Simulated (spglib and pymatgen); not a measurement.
Space group Cmcm (No. 63); a = 22.7020 Å, b = 5.7740 Å, c = 5.7716 Å, α = 90.00°, β = 90.00°, γ = 90.00°

```tsv
atom	site	symmetry	x	y	z
Rb	8g	..m	0.1916	0.2611	0.2500
La	4c	m2m	0.0000	0.2618	0.2500
Nb	8g	..m	0.4066	0.2509	0.2500
O	4c	m2m	0.0000	0.6996	0.2500
O	8g	..m	0.3241	0.2699	0.2500
O	8e	2..	0.4132	0.0000	0.0000
O	8e	2..	0.0734	0.0000	0.0000
```

Task: List the spots of the zero-order Laue zone for the beam along [010].

Result: one of each Friedel pair, out to 0.69 1/Å (kinematic intensities, thin crystal, no double diffraction; above 0.5 % of the strongest):

```csv
hkl,g (1/Å),d (Å),I (%)
200,0.088,11.351,19
600,0.264,3.784,0.8
002,0.347,2.886,100
800,0.352,2.838,5.9
402,0.389,2.572,1.8
4 0 -2,0.389,2.572,1.8
602,0.436,2.295,17
6 0 -2,0.436,2.295,17
10 0 0,0.440,2.270,81
12 0 0,0.529,1.892,32
10 0 2,0.560,1.784,39
10 0 -2,0.560,1.784,39
12 0 2,0.632,1.582,5.5
12 0 -2,0.632,1.582,5.5
004,0.693,1.443,58
```

Structure: Materials Project mp-1191145, relaxed with DFT. (spglib and pymatgen; tolerance 0.01 Å.)
